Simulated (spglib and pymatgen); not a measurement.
TlBr in Cmcm

Space group Cmcm (No. 63); a = 4.4195 Å, b = 12.4445 Å, c = 4.9718 Å, α = β = γ = 90.00°

```
atom  site  symmetry       x       y       z
----  ----  --------  ------  ------  ------
Tl      4c       m2m  0.0000  0.3889  0.2500
Br      4c       m2m  0.0000  0.1367  0.2500
```

The cell is strained by +2 % along [100]; perpendicular directions and fractional coordinates are kept.

Which space group has the crystal after this change?

Orthorhombic, point group mmm (order 8, from 8), Pearson symbol oS8. Sites in one of the equivalent settings:

Space group Cmcm (No. 63); a = 4.508 Å, b = 12.445 Å, c = 4.972 Å, α = β = γ = 90.00°

```json
[
 {"atom": "Tl", "site": "4c", "symmetry": "m2m", "x": "0.0000", "y": "0.3889", "z": "0.2500"},
 {"atom": "Br", "site": "4c", "symmetry": "m2m", "x": "0.0000", "y": "0.1367", "z": "0.2500"}
]
```

Structure: Materials Project mp-568949, relaxed with DFT. Worked out with spglib and pymatgen to 0.01 Å.
